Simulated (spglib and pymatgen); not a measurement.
Total pair distribution g(r) of the ideal crystal, all pairs weighted alike, broadened by a Gaussian of σ = 0.08 Å:

(r (Å), g(r)): (1.4, 0.00); (1.5, 0.01); (1.6, 0.22); (1.7, 0.97); (1.8, 1.14); (1.9, 0.75); (2.0, 1.43); (2.1, 1.53); (2.2, 0.73); (2.3, 0.12); (2.4, 0.01); (2.5, 0.14); (2.6, 0.76); (2.7, 1.31); (2.8, 1.70); (2.9, 2.23); (3.0, 2.51); (3.1, 1.70); (3.2, 0.74); (3.3, 0.42); (3.4, 0.92); (3.5, 1.15); (3.6, 1.12); (3.7, 1.09); (3.8, 0.78); (3.9, 0.51); (4.0, 0.34); (4.1, 0.42); (4.2, 0.69); (4.3, 0.89); (4.4, 0.89); (4.5, 0.81); (4.6, 1.03); (4.7, 1.27); (4.8, 1.73); (4.9, 1.23); (5.0, 1.15); (5.1, 1.60); (5.2, 1.29); (5.3, 0.91); (5.4, 0.74); (5.5, 0.74); (5.6, 0.58); (5.7, 0.41); (5.8, 1.00); (5.9, 1.70); (6.0, 1.20)

Question: To which candidate does the pair distribution belong?
A. V2PbO6, C2/m (No. 12), a = 15.9123 Å, b = 3.6623 Å, c = 9.4587 Å, α = γ = 90.00°, β = 109.31°
B. VOF, P2₁ (No. 4), a = 4.6079 Å, b = 4.6294 Å, c = 9.2332 Å, α = γ = 90.00°, β = 90.16°
C. BaV3O8, P2₁/m (No. 11), a = 7.4434 Å, b = 5.5430 Å, c = 8.2454 Å, α = γ = 90.00°, β = 107.12°
D. Ba5V5O14, P-3m1 (No. 164), a = b = 5.8842 Å, c = 12.2844 Å, α = β = 90.00°, γ = 120.00°

Answer: D, Ba5V5O14, P-3m1 (No. 164), a = b = 5.8842 Å, c = 12.2844 Å, α = β = 90.00°, γ = 120.00°

Other candidates: BaV3O8, DFT-relaxed, Materials Project mp-29037; V2PbO6, DFT-relaxed, Materials Project mp-21126; VOF, DFT-relaxed, Materials Project mp-764900.

Coordinates from mp-19088 of the Materials Project (computed, not measured). By spglib and pymatgen, symprec 0.01 Å.
